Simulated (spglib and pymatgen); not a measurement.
## Zr6Ni(SnH5)2: a form to analyse

Consider the following.

```
CELL_PARAMETERS angstrom
      8.16475     0.00000     0.00000
     -4.08238     7.07088     0.00000
      0.00000     0.00000     7.36735
ATOMIC_POSITIONS crystal
  Zr 0.95250 0.36810 0.25000
  Zr 0.41560 0.04750 0.25000
  Zr 0.63190 0.58440 0.25000
  Zr 0.36810 0.95250 0.75000
  Zr 0.04750 0.41560 0.75000
  Zr 0.58440 0.63190 0.75000
  Zr 0.74140 0.00000 0.50000
  Zr 0.25860 0.25860 0.00000
  Zr 0.00000 0.74140 0.50000
  Zr 0.74140 0.00000 0.00000
  Zr 0.25860 0.25860 0.50000
  Zr 0.00000 0.74140 0.00000
  Ni 0.00000 0.00000 0.75000
  Ni 0.00000 0.00000 0.25000
  Sn 0.33333 0.66667 0.04040
  Sn 0.33333 0.66667 0.45960
  Sn 0.66667 0.33333 0.54040
  Sn 0.66667 0.33333 0.95960
  H  0.00000 0.00000 0.50000
  H  0.00000 0.00000 0.00000
  H  0.27330 0.00000 0.50000
  H  0.72670 0.72670 0.00000
  H  0.00000 0.27330 0.50000
  H  0.27330 0.00000 0.00000
  H  0.72670 0.72670 0.50000
  H  0.00000 0.27330 0.00000
  H  0.29710 0.40150 0.75000
  H  0.10440 0.70290 0.75000
  H  0.59850 0.89560 0.75000
  H  0.40150 0.29710 0.25000
  H  0.70290 0.10440 0.25000
  H  0.89560 0.59850 0.25000
  H  0.23930 0.12160 0.75000
  H  0.88230 0.76070 0.75000
  H  0.87840 0.11770 0.75000
  H  0.12160 0.23930 0.25000
  H  0.76070 0.88230 0.25000
  H  0.11770 0.87840 0.25000
```

### Question
Determine the space group and list the independent atoms.

### Answer
Hexagonal, point group -6m2, Pearson symbol hP38; the primitive cell holds 38 atoms. Sites, in one of the equivalent choices of origin:

Space group P-62c (No. 190); a = b = 8.1648 Å, c = 7.3674 Å, α = β = 90.00°, γ = 120.00°

```tsv
atom	site	symmetry	x	y	z
Zr	6h	m..	0.4156	0.0475	0.2500
Zr	6g	.2.	0.2586	0.2586	0.0000
Ni	2b	-6..	0.0000	0.0000	0.2500
Sn	4f	3..	0.3333	0.6667	0.0404
H	2a	32.	0.0000	0.0000	0.0000
H	6g	.2.	0.0000	0.2733	0.0000
H	6h	m..	0.4015	0.2971	0.2500
H	6h	m..	0.1216	0.2393	0.2500
```

Structure: Materials Project mp-24672, relaxed with DFT. (spglib and pymatgen; tolerance 0.01 Å.)
